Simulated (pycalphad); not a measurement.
CALPHAD calculation (pycalphad, COST 507 light-alloy database (1999)), 1 atm. These are 1990s assessments: newer ones move some temperatures and phases. Kinetics are ignored, which matters at the lower temperatures.

### Question
How does the equilibrium phase assembly of Al-42.8Ce (at.%) change on cooling from 1750 K to 510 K?

### Answer
| T (K) | phases above | phases below |
|---|---|---|
| 1691.1 | liquid | AL2_CEND + liquid |
| 1115 ± 1 | AL2_CEND + liquid | AL2_CEND + AL_CEND |
Changes were sought between steps of 40 K, so a narrower field can be missed.

Database names, with the compositions (at.%) that they take in these runs: AL2_CEND: Al 67 Ce 33; AL_CEND: Al 50 Ce 50.
